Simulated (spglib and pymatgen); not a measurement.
# CaAl2SiO6: one structure

```cif
data_Al8Ca4O24Si4
_chemical_formula_sum 'Ca4 Al8 Si4 O24'
_space_group_name_H-M_alt 'C2'
_space_group_IT_number 5
_space_group_name_Hall 'C 2y'
_cell_length_a 9.72109
_cell_length_b 8.72147
_cell_length_c 5.33712
_cell_angle_alpha 90.000
_cell_angle_beta 106.084
_cell_angle_gamma 90.000
loop_
_atom_site_label
_atom_site_type_symbol
_atom_site_symmetry_multiplicity
_atom_site_Wyckoff_symbol
_atom_site_fract_x
_atom_site_fract_y
_atom_site_fract_z
_atom_site_occupancy
Ca1 Ca 2 a 0.00000 0.68870 0.00000 1
Ca2 Ca 2 b 0.50000 0.81090 0.50000 1
Al1 Al 4 c 0.21500 0.40110 0.03860 1
Al2 Al 2 a 0.00000 0.09070 0.00000 1
Al3 Al 2 b 0.50000 0.40890 0.50000 1
Si1 Si 4 c 0.29050 0.09560 0.46610 1
O1 O 4 c 0.40440 0.41760 0.13760 1
O2 O 4 c 0.37190 0.72980 0.07140 1
O3 O 4 c 0.14350 0.48600 0.27640 1
O4 O 4 c 0.11310 0.08220 0.38150 1
O5 O 4 c 0.36160 0.26370 0.55380 1
O6 O 4 c 0.35340 0.02440 0.23640 1
```

**Question.** Compute the powder pattern for neutron radiation (λ = 1.5401 Å).

**Answer.** Simulated powder pattern, neutron, λ = 1.5401 Å (kinematic, ideal powder, no thermal factors, coherent scattering alone; the 30 strongest lines at most, above 1 %, up to 2θ = 90°):

```json
[
 {"2θ (°)": "30.05", "I/Imax (%)": "62", "hkl": "(-2 2 1)"},
 {"2θ (°)": "30.45", "I/Imax (%)": "43", "hkl": "(310)"},
 {"2θ (°)": "30.89", "I/Imax (%)": "44", "hkl": "(-3 1 1)"},
 {"2θ (°)": "34.90", "I/Imax (%)": "38", "hkl": "(-2 0 2)"},
 {"2θ (°)": "38.07", "I/Imax (%)": "88", "hkl": "(131)"},
 {"2θ (°)": "38.51", "I/Imax (%)": "40", "hkl": "(400)"},
 {"2θ (°)": "39.12", "I/Imax (%)": "39", "hkl": "(311)"},
 {"2θ (°)": "40.18", "I/Imax (%)": "33", "hkl": "(-3 1 2)"},
 {"2θ (°)": "40.27", "I/Imax (%)": "42", "hkl": "(112)"},
 {"2θ (°)": "40.78", "I/Imax (%)": "72", "hkl": "(022)"},
 {"2θ (°)": "42.49", "I/Imax (%)": "45", "hkl": "(330)"},
 {"2θ (°)": "42.83", "I/Imax (%)": "99", "hkl": "(-3 3 1)"},
 {"2θ (°)": "44.74", "I/Imax (%)": "51", "hkl": "(202)"},
 {"2θ (°)": "45.13", "I/Imax (%)": "54", "hkl": "(041)"},
 {"2θ (°)": "55.96", "I/Imax (%)": "39", "hkl": "(-2 2 3)"},
 {"2θ (°)": "57.09", "I/Imax (%)": "33", "hkl": "(-5 3 1)"},
 {"2θ (°)": "57.79", "I/Imax (%)": "46", "hkl": "(440)"},
 {"2θ (°)": "61.22", "I/Imax (%)": "66", "hkl": "(-1 3 3)"},
 {"2θ (°)": "64.53", "I/Imax (%)": "42", "hkl": "(422)"},
 {"2θ (°)": "66.04", "I/Imax (%)": "100", "hkl": "(531)"},
 {"2θ (°)": "67.06", "I/Imax (%)": "33", "hkl": "(-3 5 2)"},
 {"2θ (°)": "70.73", "I/Imax (%)": "70", "hkl": "(-7 1 2)"},
 {"2θ (°)": "72.29", "I/Imax (%)": "46", "hkl": "(-1 1 4)"},
 {"2θ (°)": "75.00", "I/Imax (%)": "39", "hkl": "(-2 6 2)"},
 {"2θ (°)": "75.03", "I/Imax (%)": "33", "hkl": "(062)"},
 {"2θ (°)": "76.99", "I/Imax (%)": "63", "hkl": "(352)"},
 {"2θ (°)": "81.40", "I/Imax (%)": "32", "hkl": "(153)+(423)"},
 {"2θ (°)": "83.20", "I/Imax (%)": "43", "hkl": "(-6 0 4)"},
 {"2θ (°)": "84.13", "I/Imax (%)": "42", "hkl": "(-6 4 3)"},
 {"2θ (°)": "87.02", "I/Imax (%)": "42", "hkl": "(224)"}
]
```

The structure is the DFT-relaxed one (GGA, GGA+U or r2SCAN) of Materials Project entry mp-1019586. Worked out with spglib and pymatgen to 0.01 Å.
